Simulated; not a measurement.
# Ba3PN (model cell, started as antiperovskite): a soft mode frozen in

Wanted: the energy along a soft mode of Ba3PN (model cell, started as antiperovskite) and the structure at the end.

Main program and level: unnamed code; DFT PBEsol, scalar-relativistic, plane waves, PAW; PAW set soft_1.

The structure was built from a prototype and need not be the compound's stable phase.

### 1. The starting structure

Symmetry: Pm-3m, No. 221, cubic system. The conventional cell has a = 5.312 Å, b = 5.312 Å, c = 5.312 Å, α = 90.00°, β = 90.00°, γ = 90.00°. Nearest to P lie 12 Ba at 3.76 Å. Nearest to N lie 6 Ba at 2.66 Å. Nearest to Ba lie 2 N at 2.66 Å and 8 Ba at 3.76 Å and 4 P at 3.76 Å. Farther neighbours and most contacts between anions are not listed.

### 2. Response at finite wavevector

The cell comes from relaxations at this level that are not shown. Stability and thermal properties need the whole zone. Linear response on a 2×2×2 q mesh gives force constants as far as a supercell of that size would.

Input file input.yaml:

```yaml
crystal:
  lattice:
    - [5.3115276496, 0.0, 0.0]
    - [0.0, 5.3115276496, 0.0]
    - [0.0, 0.0, 5.3115276496]
  atoms:
    - { symbol: P, position: [0.0, 0.0, 0.0] }
    - { symbol: "N", position: [0.5, 0.5, 0.5] }
    - { symbol: Ba, position: [0.5, 0.5, 0.0] }
    - { symbol: Ba, position: [0.5, 0.0, 0.5] }
    - { symbol: Ba, position: [0.0, 0.5, 0.5] }
kpoints:
  mp_grid: { grid: [8, 8, 8] }
hamiltonian:
  xc: pbesol
  pseudopotentials: { kind: paw, paw: { folder: soft_1 }, xc_functional: pbe }
scf:
  occupations: { method: methfessel_paxton, width: 0.2 }
output:
  eigenvalues: true
phonons:
  method: dfpt
  qmesh: [2, 2, 2]
  temperatures: { t_max: 1000, t_step: 50 }
  qpath:
    path:
      - [[0.0, 0.0, 0.0], [0.0, 0.5, 0.0], [0.5, 0.5, 0.0], [0.0, 0.0, 0.0], [0.5, 0.5, 0.5], [0.0, 0.5, 0.0]]
      - [[0.5, 0.5, 0.5], [0.5, 0.5, 0.0]]
    npoints: 10
```

On the command line:

```console
$ dft run input.yaml --threads 4 --pin off --max-ram 16384MiB --backend cpu --events-out ev --progress --plain --runs-dir out
```

Numbers of over 12 decimals in the logs are rounded to 6 here.

Log:

```text
Engine: dft, aarch64-unknown-linux-gnu
Pseudopotentials: kind: paw
Pseudopotential: P, paw, valence charge 5, recommended cutoff 420 eV (normal), soft_1/P.paw
Pseudopotential: N, paw, valence charge 5, recommended cutoff 420 eV (normal), soft_1/N.paw
Pseudopotential: Ba, paw, valence charge 10, recommended cutoff 420 eV (normal), soft_1/Ba.paw
Functional definition: PBEsol
  exchange = pbesol_x
  correlation = pbesol_c
Crystal: 5 atoms, lattice volume = 149.851 Å³
Basis set: ecut = 420 eV, 2945 PW (Γ), exchange–correlation on 72×72×72 points (8 copies of the dense FFT grid, shifted against one another)
Bands: 25, of which v1, the nominal top of the filled ones, is band 20 counted from 1 (19 counted from 0)
Symmetry: 48 space group operations
k-points: 35 of 512
Non-local potential: P, projectors of the file, l = 0: 2, l = 1: 2, l = 2: 1
Non-local potential: N, projectors of the file, l = 0: 2, l = 1: 2, l = 2: 1
Non-local potential: Ba, projectors of the file, l = 0: 3, l = 1: 2, l = 2: 2, l = 3: 2
PAW form: soft (Blöchl's): semilocal exchange-correlation on the pseudo side does not see the compensation charge
PAW frozen core: P, regenerated for the run's functional, and the local potential with it (the file was generated under x = pbe(κ = 0.804, μ = 0.219515), c = pbe(β = 0.066725))
PAW frozen core: N, regenerated for the run's functional, and the local potential with it (the file was generated under x = pbe(κ = 0.804, μ = 0.219515), c = pbe(β = 0.066725))
PAW frozen core: Ba, regenerated for the run's functional, and the local potential with it (the file was generated under x = pbe(κ = 0.804, μ = 0.219515), c = pbe(β = 0.066725))
PAW one-centre angular grid: P, 110 points (default); XC on 64 Gauss nodes
PAW one-centre angular grid: N, 110 points (default); XC on 64 Gauss nodes
PAW one-centre angular grid: Ba, 194 points (default); XC on 64 Gauss nodes
Initial density: superposition of atomic densities (chi_scale 0.1, normalization cell, long waves kept (reshape's long-wave potential 0.00 eV rms))
Initial wavefunctions: pseudopotential atomic-orbital guess
Functional: x = pbesol(κ = 0.804, μ = 0.123457), c = pbesol(β = 0.046)
SCF iter   1: F=—  HF=-18710.704558 eV  |F-HF|=—  |Δ(HF+E_count)|=         —  Δρ=2.30e-2  dr2=1.98e0  ethr=3.10e-3  ⟨swp⟩=9.3  Hψ=10738  notcnv=0
automatic band count: the SCF goes on with 30 bands, as 25 were too few: the levels above may hold too much charge
preconditioner: auto → Resta (q_TF=auto, 2.189 Å⁻¹)  ε∞=3.3  [insulator: Δε(μ)=0.269 eV  Ē_g=11.606 eV  σ=0.200 eV  W_gap=0.73  n_scr=26 (ndim 8)  ℏωp=17.7 eV  f_vac=0.000  D(μ)=0.07/eV (n_scr^D=0)  ε∞_Penn≈3.3]
SCF iter   2: F=—  HF=-18710.340832 eV  |F-HF|=—  |Δ(HF+E_count)|=   3.64e-1  S|Δr|=    0.00e0  Δρ=1.73e-2  dr2=4.41e-1  ethr=3.10e-3  ⟨swp⟩=2.1  Hψ=1765  notcnv=0  defer=110
preconditioner: auto → Kerker (q_TF=auto, 2.189 Å⁻¹)  [metal: Δε(μ)=0.118 eV  Ē_g=11.468 eV  σ=0.200 eV  W_gap=0.46  n_scr=26 (ndim 8)  ℏωp=17.7 eV  f_vac=0.000  D(μ)=0.15/eV (n_scr^D=0)]
SCF iter   3: F=—  HF=-18710.275488 eV  |F-HF|=—  |Δ(HF+E_count)|=   6.53e-2  S|Δr|=    0.00e0  Δρ=7.36e-3  dr2=1.55e-1  ethr=1.10e-3  ⟨swp⟩=2.0  Hψ=1460  notcnv=0  defer=110
SCF iter   4: F=—  HF=-18710.253933 eV  |F-HF|=—  |Δ(HF+E_count)|=   2.16e-2  S|Δr|=    0.00e0  Δρ=2.00e-3  dr2=1.10e-2  ethr=3.87e-4  ⟨swp⟩=2.2  Hψ=1577  notcnv=0  defer=110
SCF iter   5: F=—  HF=-18710.253629 eV  |F-HF|=—  |Δ(HF+E_count)|=   3.04e-4  S|Δr|=    0.00e0  Δρ=4.55e-4  dr2=5.81e-4  ethr=2.74e-5  ⟨swp⟩=2.3  Hψ=1493  notcnv=0  defer=109
SCF iter   6: F=—  HF=-18710.253727 eV  |F-HF|=—  |Δ(HF+E_count)|=   9.74e-5  S|Δr|=    0.00e0  Δρ=1.36e-4  dr2=4.60e-5  ethr=1.45e-6  ⟨swp⟩=3.0  Hψ=1605  notcnv=0  defer=109
SCF iter   7: F=—  HF=-18710.253740 eV  |F-HF|=—  |Δ(HF+E_count)|=   1.37e-5  S|Δr|=    0.00e0  Δρ=3.17e-5  dr2=2.86e-6  ethr=1.15e-7  ⟨swp⟩=2.0  Hψ=1149  notcnv=0  defer=109
SCF iter   8: F=—  HF=-18710.253739 eV  |F-HF|=—  |Δ(HF+E_count)|=   1.70e-6  S|Δr|=    0.00e0  Δρ=6.67e-6  dr2=7.91e-8  ethr=7.15e-9  ⟨swp⟩=2.1  Hψ=1185  notcnv=0  defer=109
SCF iter   9: F=—  HF=-18710.253739 eV  |F-HF|=—  |Δ(HF+E_count)|=   5.13e-9  S|Δr|=    0.00e0  Δρ=1.32e-6  dr2=4.17e-9  ethr=1.98e-10  ⟨swp⟩=2.5  Hψ=1388  notcnv=0  defer=109
SCF iter  10: F=—  HF=-18710.253739 eV  |F-HF|=—  |Δ(HF+E_count)|=  3.97e-10  S|Δr|=    0.00e0  Δρ=2.37e-7  dr2=1.43e-10  ethr=1.04e-11  ⟨swp⟩=2.4  Hψ=1400  notcnv=0  defer=109
SCF iter  11: F=-18710.253739 eV  HF=-18710.253739 eV  |F-HF|=7.28e-12  |Δ(HF+E_count)|=  3.64e-12  S|Δr|=    0.00e0  Δρ=5.42e-8  dr2=7.02e-12  ethr=1.00e-12  ⟨swp⟩=14.7  Hψ=7371  notcnv=0
SCF 1 converged in 11 iterations: F = -18710.253739 eV  dr2 = 7.02e-12
  greatest PAW one-centre occupation: 0.956 electrons in one spin orbital (limit 2), on the Ba atom at site 4 (counted from 0), in its partial waves of l = 0
Initial density: read from a saved state, or passed on in memory by an earlier SCF of this step, an earlier step, the calling program or the single point that the run made first
iter 1 solved again at ethr=2.55e-6 eV; its pass at ethr=3.10e-3 eV (dr2=1.02e-3 eV) is discarded
SCF iter   1: F=—  HF=-18710.253736 eV  |F-HF|=—  |Δ(HF+E_count)|=         —  Δρ=2.63e-6  dr2=1.10e-8  ethr=2.55e-6  ⟨swp⟩=3.4  Hψ=6921  notcnv=0
eigensolver tolerance schedule: the retry pair's looser diagonalisation over-reported the residual by 93004.64 of it (diagonalisation noise at an unbounded share of the residual, at the tolerance the schedule requests for it); recorded, not acted on — ethr = c·dr2/N_el stays at c = 1.0e-1
preconditioner: auto → Kerker (q_TF=auto, 2.189 Å⁻¹)  [metal: Δε(μ)=0.084 eV  Ē_g=10.406 eV  σ=0.200 eV  W_gap=0.34  n_scr=26 (ndim 8)  ℏωp=17.7 eV  f_vac=0.000  D(μ)=0.45/eV (n_scr^D=0)]
SCF iter   2: F=—  HF=-18710.253739 eV  |F-HF|=—  |Δ(HF+E_count)|=   2.30e-6  S|Δr|=    0.00e0  Δρ=1.25e-6  dr2=2.73e-9  ethr=2.74e-11  ⟨swp⟩=4.1  Hψ=2512  notcnv=0
SCF iter   3: F=—  HF=-18710.253739 eV  |F-HF|=—  |Δ(HF+E_count)|=  4.98e-10  S|Δr|=    0.00e0  Δρ=8.33e-7  dr2=1.15e-9  ethr=6.83e-12  ⟨swp⟩=1.0  Hψ=875  notcnv=0
SCF iter   4: F=—  HF=-18710.253739 eV  |F-HF|=—  |Δ(HF+E_count)|=  2.15e-10  S|Δr|=    0.00e0  Δρ=5.70e-7  dr2=5.36e-10  ethr=2.88e-12  ⟨swp⟩=1.0  Hψ=876  notcnv=0
SCF iter   5: F=—  HF=-18710.253739 eV  |F-HF|=—  |Δ(HF+E_count)|=  9.09e-11  S|Δr|=    0.00e0  Δρ=3.94e-7  dr2=2.54e-10  ethr=1.34e-12  ⟨swp⟩=1.0  Hψ=875  notcnv=0
SCF iter   6: F=—  HF=-18710.253739 eV  |F-HF|=—  |Δ(HF+E_count)|=  5.09e-11  S|Δr|=    0.00e0  Δρ=2.42e-7  dr2=9.76e-11  ethr=1.00e-12  ⟨swp⟩=1.0  Hψ=875  notcnv=0
SCF iter   7: F=—  HF=-18710.253739 eV  |F-HF|=—  |Δ(HF+E_count)|=  1.09e-11  S|Δr|=    0.00e0  Δρ=1.94e-7  dr2=6.26e-11  ethr=1.00e-12  ⟨swp⟩=1.0  Hψ=875  notcnv=0
SCF iter   8: F=-18710.253739 eV  HF=-18710.253739 eV  |F-HF|=3.64e-12  |Δ(HF+E_count)|=  2.18e-11  S|Δr|=    0.00e0  Δρ=3.51e-8  dr2=2.28e-12  ethr=1.00e-12  ⟨swp⟩=2.2  Hψ=2699  notcnv=0
SCF 2 converged in 8 iterations: F = -18710.253739 eV  dr2 = 2.28e-12
NSCF: frozen V_eff on 35 k-points
NSCF: frozen V_eff on 125 k-points
DFPT response loops at q = (0, 0, 0) (fractional): preconditioner auto → Kerker (q_TF=auto, 2.189 Å⁻¹) (partly filled bands, converged f_vac=0.000); β = 1.00, the filter's whole step (`scf.mixing.beta` (0.50) is not read by the response loops under this deck's `scf.mixing.preconditioner`; to damp them name `kerker` or `kerker_dos`, under which they read `scf.mixing.beta`, and type it under 1.00, their step now; both keys bind the ground state too); Broyden in place of MSR1
NSCF: frozen V_eff on 250 k-points
DFPT response loops at q = (0, 0, -0.5) (fractional): mixed as the last ones told, above
NSCF: frozen V_eff on 250 k-points
DFPT response loops at q = (0, -0.5, -0.5) (fractional): mixed as the last ones told, above
NSCF: frozen V_eff on 250 k-points
DFPT response loops at q = (-0.5, -0.5, -0.5) (fractional): mixed as the last ones told, above
SCF converged after 11 iterations
Stability not checked: this state was not tested for a lower state beside it, because cold or Methfessel-Paxton smearing, or corrected tetrahedra, fill the levels in a way that the test cannot read (fill_not_monotonic; see scf.lower_state_search)
Free energy (F): -18710.253739 eV
Harris-Foulkes:  -18710.253739 eV  (|F-HF|=7.28e-12)
Internal energy: -18710.258411 eV  (E = F + TS)
E sigma→0 (E₀):  -18710.254907 eV
Entropy (-TS):   0.004672 eV (0.934 meV/atom)
Fermi energy:    8.750875 eV
Step filling:    the computed levels leave a gap of 0.0000 eV = 0.0 smearing widths at the electron count; against every level under it full and every level over it empty, smearing changes F+E_penalty+E_count by +1.579 meV and its σ→0 estimate by +0.411 meV
--- Per-component energies (eV) ---
  E_band       = -108.401640
  E_kinetic    = 673.301499
  E_local      = -1280.234136  (includes V_loc(G=0)·N_el)
  E_nonlocal   = 352.478881
  E_hartree    = 411.541051
  E_xc         = -720.484690
  E_vxc        = -520.487321  (∫ρ·V_xc dr)
  E_paw        = -15997.282180  (= ΣΔE_a)
  E_vpaw       = -156.543419  (= ΣTr[D̂ρ^β])
  E_aug_tail   = 0.000776  (compensation charges beyond the density's cutoff)
  E_ewald      = -2150.108120
  E_core_change = 0.528508  (= ΣΔE_core)
  E_smearing   = 0.004672  (= −TS)
  E_closure    = 0.000000  (closes the sum)
  Σ components = -18710.253739   (vs F -18710.253739, Δ=0.00e0)
--- Band table (eV; the first three rows and the last of 35) ---
  k-point 0: bands = [... 16 lower, 7.9492, 8.6628, 8.6628, 8.7738, 8.7738, 8.7738, 9.1038, 9.1038, ... 6 higher]
  k-point 1: bands = [... 16 lower, 7.8137, 8.4236, 8.6899, 8.6899, 8.8164, 8.9548, 9.1563, 9.4438, ... 6 higher]
  k-point 2: bands = [... 16 lower, 7.5865, 7.6918, 8.5970, 8.5970, 9.2483, 9.3023, 9.4240, 10.1452, ... 6 higher]
  k-point 34: bands = [... 16 lower, 6.0864, 7.6815, 7.6815, 7.6815, 10.4037, 10.4037, 10.4037, 10.4273, ... 6 higher]
--- Phonons (Γ-DFPT): 4 representative perturbations + reference (Σ response iterations 12) ---
  ASR residual: 3.703e-5 → 0.000e0 eV/Å²; symmetrization residual: 3.331e-6 eV/Å²
  ASR residual per site (eV/Å²): 1.05e-6 3.70e-5 1.70e-5 1.70e-5 1.70e-5
  Γ frequencies (cm⁻¹): -226.57 -226.57 -226.57 -59.26 -59.26 -59.26 0.00 0.00 0.00 34.21 34.21 34.21 124.50 124.50 124.50
--- Phonons (arbitrary-q DFPT): 4 irreducible q on the 2×2×2 mesh ---
  q = [0.0000, 0.0000, 0.0000] (star 1, of the zone-centre solve; hermiticity 1.25e-6, symmetrization 9.87e-14): -226.57 -226.57 -226.57 -59.26 -59.26 -59.26 0.00 0.00 0.00 34.21 34.21 34.21 124.50 124.50 124.50
  q = [0.0000, 0.0000, -0.5000] (star 3, 9 solved perturbations in 975 linear systems a pass and spin channel, the states on 125 of 512 k-point pairs; hermiticity 7.14e-7, symmetrization 2.14e-8): -118.35 -118.35 -31.51 10.22 10.22 46.52 46.52 75.34 75.34 79.42 110.04 113.17 113.17 162.10 353.58
  q = [0.0000, -0.5000, -0.5000] (star 3, 9 solved perturbations in 975 linear systems a pass and spin channel, the states on 125 of 512 k-point pairs; hermiticity 6.11e-7, symmetrization 1.60e-8): -52.81 -30.34 -30.34 25.84 25.84 87.40 87.75 88.57 102.87 112.47 112.47 152.41 161.87 351.80 351.80
  q = [-0.5000, -0.5000, -0.5000] (star 1, 4 solved perturbations in 350 linear systems a pass and spin channel, the states on 125 of 512 k-point pairs; hermiticity 1.23e-7, symmetrization 3.86e-9): -52.74 -52.74 -52.74 33.52 33.52 33.52 87.70 87.70 111.79 111.79 111.79 178.55 375.85 375.85 375.85
  sum rule: each row above includes the acoustic sum rule's correction from the zone centre's row sums; it moved no ω² by more than (0.85 cm⁻¹)²
  mesh force constants: q→R imaginary residual 6.30e-18; ASR residual 3.703e-5 → 0.000e0 eV/Å²; symmetrization residual 6.217e-15 eV/Å²
  interpolated dispersion: 62 rows × 15 modes
  density of states and harmonic sums: on the 12×12×12 q-mesh, interpolated from the force constants of a 2×2×2 supercell (no non-analytic term)
  largest difference from the sums on the solved wave vectors: F 1.78e-1 eV, S 1.94e-4 and C_V 5.23e-5 eV/K
  zero-point energy: 0.087237 eV/cell   skipped modes (ω ≤ 0): 333, of them read as no rigid motion or as one in doubt: 330 (3.932e0 modes/cell left out, lowest -226.57 cm⁻¹)   left out of the sums: 2.62e-1 of the cell's modes: C_V's classical limit lies that fraction below 3 k_B per atom; for a crystal, a wire or a layer, F and S can be off by more, and a phonons.interpolated_qmesh denser along its periods is the remedy for the sampling
```

Run time: 4 min. Hardware: 4 threads of Arm Neoverse V2, shared host; peak memory 1.6 GiB; 16 min of CPU time.

This step gave:

```
volume per atom                                         : 29.97 Å³
gap on the k-mesh                                       : 0 eV
sum-rule residual before enforcement                    : 3.70e-5 eV/Å²
lowest frequency on the path                            : -226.6 cm⁻¹
point group                                             : m-3m
highest frequency on the path or at a solved wavevector : 375.9 cm⁻¹
highest optical mode at the zone centre (no LO-TO term) : 124.5 cm⁻¹
lowest optical zone-centre mode                         : -226.6 cm⁻¹
lowest mode on the q mesh (acoustic modes at Γ apart)   : -226.6 cm⁻¹
```

Frequencies (cm⁻¹) solved at each irreducible wavevector; negative means imaginary. Frequencies by wavevector, by row:

```csv
q in reciprocal lattice units,star,mode 1,mode 2,mode 3,mode 4,mode 13,mode 14,mode 15
0 0 0,1,-226.6,-226.6,-226.6,-59.3,124.5,124.5,124.5
0 0 -0.5,3,-118.3,-118.3,-31.5,10.2,113.2,162.1,353.6
0 -0.5 -0.5,3,-52.8,-30.3,-30.3,25.8,161.9,351.8,351.8
-0.5 -0.5 -0.5,1,-52.7,-52.7,-52.7,33.5,375.9,375.9,375.9
```

Interpolated from a 2×2×2 q mesh. Phonon branches along the path, in cm⁻¹:

```csv
point,branch 1,branch 2,branch 3,branch 4,branch 12,branch 13,branch 14,branch 15
Γ,-227,-227,-227,-59,34,124,124,124
halfway,-179,-179,-49,-49,120,120,138,196
X,-118,-118,-32,10,113,113,162,354
halfway,-60,-51,-45,21,125,154,245,352
M,-53,-30,-30,26,152,162,352,352
halfway,-123,-55,-40,-38,119,143,220,224
Γ,-227,-227,-227,-59,34,124,124,124
halfway,-55,-41,-41,26,152,243,243,246
R,-53,-53,-53,34,179,376,376,376
halfway,-53,-46,-32,11,162,263,268,358
X,-118,-118,-32,10,113,113,162,354
jump to R,-53,-53,-53,34,179,376,376,376
halfway,-53,-44,-44,34,171,286,364,364
M,-53,-30,-30,26,152,162,352,352
```

Symmetry leaves 4 wavevectors to solve. The lowest mode among them, the acoustic zeros apart, lies at Γ and is imaginary, 226.6i cm⁻¹, so the energy falls along it.

### 3. The mode frozen in, largest atomic shift 0 Å

The mode followed lies at q = (0, 0, -0.5) with frequency 118.3i cm⁻¹ and is 2-fold degenerate, one of the unstable modes though not the softest. At small amplitude the distorted cell has space group no. 63 by a symmetry search on the positions. The undistorted cell that holds it gives the zero of energy on the same k mesh.

System of this step: Ba3PN (model cell, started as antiperovskite). Symmetry: Pm-3m, No. 221, cubic system. Conventional cell: a = 5.312 Å, b = 5.312 Å, c = 5.312 Å, α = 90.00°, β = 90.00°, γ = 90.00°. Nearest to P lie 12 Ba at 3.76 Å. Nearest to N lie 6 Ba at 2.66 Å. Nearest to Ba lie 2 N at 2.66 Å and 4 P at 3.76 Å and 8 Ba at 3.76 Å. Ba has 2 N at 2.66 Å and 4 P at 3.76 Å and 8 Ba at 3.76 Å nearest. Farther neighbours and most contacts between anions are not listed.

Input file input.yaml:

```yaml
crystal:
  lattice:
    - [5.3115276496, 0.0, 0.0]
    - [0.0, 5.3115276496, 0.0]
    - [0.0, 0.0, 10.6230552991]
  atoms:
    - { symbol: P, position: [0.0, 0.0, 0.0] }
    - { symbol: P, position: [0.0, 0.0, 0.5] }
    - { symbol: "N", position: [0.5, 0.5, 0.25] }
    - { symbol: "N", position: [0.5, 0.5, 0.75] }
    - { symbol: Ba, position: [0.5, 0.5, 0.5] }
    - { symbol: Ba, position: [0.5, 0.5, 0.0] }
    - { symbol: Ba, position: [0.5, 0.0, 0.25] }
    - { symbol: Ba, position: [0.5, 0.0, 0.75] }
    - { symbol: Ba, position: [0.0, 0.5, 0.25] }
    - { symbol: Ba, position: [0.0, 0.5, 0.75] }
kpoints:
  mp_grid: { grid: [8, 8, 4] }
hamiltonian:
  xc: pbesol
  pseudopotentials: { kind: paw, paw: { folder: soft_1 }, xc_functional: pbe }
scf:
  occupations: { method: methfessel_paxton, width: 0.2 }
output:
  forces: true
  stress: true
  eigenvalues: true
```

Log:

```text
[...]
Crystal: 10 atoms, lattice volume = 299.701 Å³
Basis set: ecut = 420 eV, 5851 PW (Γ), exchange–correlation on 72×72×144 points (8 copies of the dense FFT grid, shifted against one another)
Bands: 50, of which v1, the nominal top of the filled ones, is band 40 counted from 1 (39 counted from 0)
Symmetry: 32 space group operations
[...]
k-points: 45 of 256
[...]
k-point 0: bands = [... 36 lower, 8.5079, 8.6629, 8.6629, 8.7738, 8.7738, 8.7738, 9.1038, 9.1038, ... 6 higher]
  k-point 1: bands = [... 36 lower, 8.5315, 8.5315, 8.6899, 8.6899, 8.8164, 8.9548, 9.1563, 9.4438, ... 6 higher]
  k-point 2: bands = [... 36 lower, 8.5969, 8.5969, 8.5969, 8.5969, 9.2484, 9.2484, 9.3023, 9.3023, ... 6 higher]
  k-point 44: bands = [... 36 lower, 7.3033, 7.3033, 7.3033, 7.3033, 10.8010, 10.8010, 10.9697, 10.9697, ... 6 higher]
[key lines of the parts left out:]
SCF converged after 8 iterations
Free energy (F): -37420.507478 eV
Fermi energy:    8.750859 eV
P = ⅓ Tr σ = -0.0095 GPa (-0.095 kbar)
```

Elapsed: 9.9 s, on 4 threads; peak memory 0.98 GiB.

Numbers from this step:

* pressure: -0.009457 GPa
* energy from the undistorted cell: 0 meV/atom

The run ends at a pressure of -0.01 GPa.

### 4. The mode frozen in, largest atomic shift 0.14 Å

The atoms are moved along the unstable eigenvector, the largest shift by 0.14 Å, with the cell fixed.

input.yaml, the sections that differ from step 3:

```yaml
crystal:
  lattice:
    - [5.3115276496, 0.0, 0.0]
    - [0.0, 5.3115276496, 0.0]
    - [0.0, 0.0, 10.6230552991]
  atoms:
    - { symbol: P, position: [0.0, 0.0, 0.0] }
    - { symbol: P, position: [0.0, 0.0, 0.5] }
    - { symbol: "N", position: [0.5186377547, 0.4813622453, 0.25] }
    - { symbol: "N", position: [0.4813622453, 0.5186377547, 0.75] }
    - { symbol: Ba, position: [0.5, 0.5, 0.5] }
    - { symbol: Ba, position: [0.5, 0.5, 0.0] }
    - { symbol: Ba, position: [0.4961553822, 0.000661561, 0.25] }
    - { symbol: Ba, position: [0.5038446178, -0.000661561, 0.75] }
    - { symbol: Ba, position: [-0.000661561, 0.5038446178, 0.25] }
    - { symbol: Ba, position: [0.000661561, 0.4961553822, 0.75] }
# kpoints, hamiltonian, scf, output: as in step 3
```

Log:

```text
[...]
Crystal: 10 atoms, lattice volume = 299.701 Å³
Basis set: ecut = 420 eV, 5851 PW (Γ), exchange–correlation on 72×72×144 points (8 copies of the dense FFT grid, shifted against one another)
Bands: 50, of which v1, the nominal top of the filled ones, is band 40 counted from 1 (39 counted from 0)
Symmetry: 8 space group operations
[...]
k-points: 63 of 256
[...]
k-point 0: bands = [... 36 lower, 8.4951, 8.5361, 8.6593, 8.6767, 8.7105, 8.7493, 9.0968, 9.1293, ... 6 higher]
  k-point 1: bands = [... 36 lower, 8.3760, 8.4757, 8.5181, 8.6711, 8.8126, 8.9601, 9.3631, 9.3922, ... 6 higher]
  k-point 2: bands = [... 36 lower, 8.3804, 8.3804, 8.5816, 8.5816, 9.2438, 9.2438, 9.4225, 9.4225, ... 6 higher]
  k-point 62: bands = [... 36 lower, 7.3028, 7.3028, 7.3174, 7.3174, 10.7317, 10.7317, 10.9413, 10.9413, ... 6 higher]
[key lines of the parts left out:]
SCF converged after 9 iterations
Free energy (F): -37420.519454 eV
Fermi energy:    8.700284 eV
P = ⅓ Tr σ = -0.0765 GPa (-0.765 kbar)
```

Wall time 14 s (4 threads); peak memory 1.1 GiB.

This step gave:

- pressure: -0.07654 GPa
- gap on the k-mesh: 0.03382 eV
- energy from the undistorted cell: -1.241 meV/atom

The energy, extrapolated to zero smearing, is -1.24 meV/atom against the undistorted cell.

The run ends at a pressure of -0.08 GPa, with forces up to 0.10 eV/Å.

[end of part 1 of 3]

[Logs are printed without paths, hosts, clocks, repeated set-up lines and the standing remarks that a program may print on its own settings, such as how far it seeks lower states.]

[Hosts, paths, dates, database ids (printed as entryN), source tags and the programs' standing remarks are cut or masked in the printed files.]
